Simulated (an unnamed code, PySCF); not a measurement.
This PySCF input computes a B3LYP/def2-TZVPD energy:

```python
from pyscf import gto, scf, dft

mol = gto.M(
    atom='''
    Si   -0.00000000   -0.00000000   -0.60350061
    F     0.00000000    0.00000000    0.93877873
    ''',
    basis='def2-tzvpd',
    charge=1,
    spin=0,
    verbose=4,
)

mf = dft.RKS(mol, xc='b3lyp').density_fit(auxbasis='def2-universal-jkfit')
mf.grids.level = 3
mf.conv_tol = 1e-9
mf.max_cycle = 100
mf.max_memory = 1500
mf.kernel()
if not mf.converged:
    mf = mf.newton()
    mf.kernel(mf.make_rdm1())
mf.analyze()
```

Question: Write an input for the same energy in the unnamed code and say what it gives.

Answer: 
Input for the unnamed code:
```yaml
crystal:
  periodic: [false, false, false]
  atoms:
    - {symbol: Si, position_ang: [-0.00000000, -0.00000000, -0.60350061]}
    - {symbol: F, position_ang: [0.00000000, 0.00000000, 0.93877873]}
basis:
  gaussian:
    orbitals: def2-TZVPD
hamiltonian:
  xc: {name: B3LYP}
total_charge: 1
output: {forces: true}
```
It gives -389.11283 Eh, and PySCF -389.11285 Eh, a difference of 0.02 mEh, from the treatment of integrals and grids.
